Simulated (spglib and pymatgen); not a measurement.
ErBe₁₃ in Fm-3c

```cif
data_Be104Er8
_chemical_formula_sum 'Er8 Be104'
_space_group_name_H-M_alt 'Fm-3c'
_space_group_IT_number 226
_space_group_name_Hall '-F 4a 2 3'
_cell_length_a 10.16737
_cell_length_b 10.16737
_cell_length_c 10.16737
_cell_angle_alpha 90.000
_cell_angle_beta 90.000
_cell_angle_gamma 90.000
loop_
_atom_site_label
_atom_site_type_symbol
_atom_site_symmetry_multiplicity
_atom_site_Wyckoff_symbol
_atom_site_fract_x
_atom_site_fract_y
_atom_site_fract_z
_atom_site_occupancy
Er1 Er 8 a 0.25000 0.25000 0.25000 1
Be1 Be 8 b 0.00000 0.00000 0.00000 1
Be2 Be 96 i 0.00000 0.11395 0.17635 1
```

**Question.** Decompose the zone-centre vibrations into irreducible representations and say which are IR or Raman active.

**Answer.** Point group m-3m, 28 atoms in the primitive cell, 84 modes. Γ = 2A1g + 2A2g + 4Eg + 5T1g + 4T2g + A1u + A2u + 2Eu + 7T1u + 6T2u. Acoustic: T1u. IR active: 6T1u. Raman active: 2A1g + 4Eg + 4T2g. Silent: 2A2g + 5T1g + A1u + A2u + 2Eu + 6T2u. (Labels as in phonopy's character tables, standard setting.)

The structure is the DFT-relaxed one (GGA, GGA+U or r2SCAN) of Materials Project entry mp-1193092. By spglib and pymatgen, symprec 0.01 Å.
